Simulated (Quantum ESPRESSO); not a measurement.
K₂NaTlCl₆: field gradients at the nuclei

```
CELL_PARAMETERS angstrom
      0.00000     5.34298     5.34298
      5.34298     0.00000     5.34298
      5.34298     5.34298     0.00000
ATOMIC_POSITIONS crystal
  K  0.75000 0.75000 0.75000
  K  0.25000 0.25000 0.25000
  Na 0.50000 0.50000 0.50000
  Tl 0.00000 0.00000 0.00000
  Cl 0.75581 0.24419 0.24419
  Cl 0.24419 0.75581 0.75581
  Cl 0.24419 0.75581 0.24419
  Cl 0.75581 0.24419 0.75581
  Cl 0.24419 0.24419 0.75581
  Cl 0.75581 0.75581 0.24419
```
Geometry: a computed entry of the Materials Project; it was not checked against measured cells. It is K2NaTlCl6 in Fm-3m; whether this form has been observed was not checked. Stability against distortions was not tested.

Computed: field gradients by the PAW reconstruction of the field gradient on a scalar-relativistic PBE ground state (a modified build of Quantum ESPRESSO, JTH datasets), 30 Ha, k-mesh 4×4×4 through Γ.

| site | site symmetry | Vzz (10²¹ V/m²) | η_Q | ∣C_Q∣ (MHz) |
|---|---|---|---|---|
| K (atoms 1, 2) | -43m | 0 | – | 0 (³⁹K) |
| Na (atom 3) | m-3m | 0 | – | 0 (²³Na) |
| Tl (atom 4) | m-3m | 0 | – | – |
| Cl (atoms 5, 6, 7, 8, 9, 10) | 4mm | 13.61 | 0.00 | 26.9 (³⁵Cl) |

Quadrupole moments taken as inputs (sizes, barn, from the tables of PySCF and pymatgen): ³⁹K 0.0585, ²³Na 0.104, ³⁵Cl 0.0817.

Principal values are ordered |Vxx| ≤ |Vyy| ≤ |Vzz|, η = (Vxx − Vyy)/Vzz, and C_Q = eQVzz/h is given by its size. Cores are frozen. Against all-electron runs on small test molecules, this scheme's |Vzz| missed by −3 to −9 % on Cl.
